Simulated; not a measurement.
This concerns the reaction energy. Reaction: 2/7 YFe2 (cubic Laves (MgCu2 type)) + 1/2 H2 (gas) → 1/7 Y2Fe4H7 (P1). The sign is products less reactants.

Y2Fe4H7 (P1), 13 atoms in the cell, strained: lattice held at the given values; this is a structure built by hand that this text hasn't matched to a measured one; spin state with PBE: parallel moments, net moment 9.0 μB a cell, k-point mesh 7×7×7 on the run's own vectors.
```
Fe4Y2H7
1.0
    5.56042     0.00000     0.00000
    2.78021     4.81547     0.00000
    2.78021     1.60516     4.54006
Y Fe H
2 4 7
Direct
  0.26275   0.24730   0.24806
  0.00256   0.00044   0.00367
  0.63939   0.61186   0.62219
  0.13021   0.62266   0.62258
  0.64187   0.63031   0.11397
  0.64222   0.11504   0.61775
  0.27515   0.26755   0.64158
  0.64071   0.98140   0.96285
  0.28146   0.81585   0.27003
  0.84188   0.28939   0.27765
  0.26733   0.63719   0.82392
  0.63707   0.42149   0.97341
  0.63742   0.95950   0.42234
```

YFe2 (cubic Laves (MgCu2 type), Fd-3m), 6 atoms in the cell; this is a cell whose start was taken from, or built on, an entry of a structure database, and that this text hasn't matched to a measured one; spin state with PBE: parallel moments, net moment 6.5 μB a cell, k-point mesh 12×12×12 on the run's own vectors.
```
CELL_PARAMETERS angstrom
      0.00000     3.63625     3.63625
      3.63625     0.00000     3.63625
      3.63625     3.63625     0.00000
ATOMIC_POSITIONS crystal
  Y  0.25000 0.25000 0.25000
  Y  0.00000 0.00000 0.00000
  Fe 0.62500 0.62500 0.62500
  Fe 0.62500 0.12500 0.62500
  Fe 0.12500 0.62500 0.62500
  Fe 0.62500 0.62500 0.12500
```

An isolated H2 molecule (singlet) in a box of 11 × 11 × 13 Å.

Plane-wave PAW calculations with the program, its default PAW set, cutoff 420 eV, 500 eV for r2SCAN. The structures are at rest with PBE, within the held lattices; other levels are single points on them. Neutral cells; Fermi-Dirac smearing of at most 0.10 eV in the solids, energies taken to zero width. The lattices are those relaxed with PBE or held as stated, so at other levels the solids can be strained, which adds to the spread. A dispersion term (D3(BJ), or D4 for r2SCAN) was computed beside these levels and is taken off wherever the name lacks it. The PAW files were made for PBE and serve at the other functionals too. Space groups of crystals are read within 0.01 Å. No zero-point or thermal terms. The structures are the rest points that the relaxations reached, not proven lowest. No search over spin orders was made beyond those shown. The state moves with the level: YFe2 (cubic Laves (MgCu2 type)) has a net moment of 7.4 μB with r2SCAN and 6.5 μB with PBE. Where moments are parallel, another order may lie lower.

**Question.** Give the value at the level r2SCAN.

**Answer.** -0.44 eV, for 2/7 YFe2 (cubic Laves (MgCu2 type)) + 1/2 H2 (gas) → 1/7 Y2Fe4H7 (P1).

**Question.** What do the other levels give, and how wide is the spread?

**Answer.** 
```
Method  value (eV)  less r2SCAN
------  ----------  -----------
PBE          -0.31         0.13
```

The levels shown span 0.13 eV, from r2SCAN (-0.44) to PBE (-0.31).
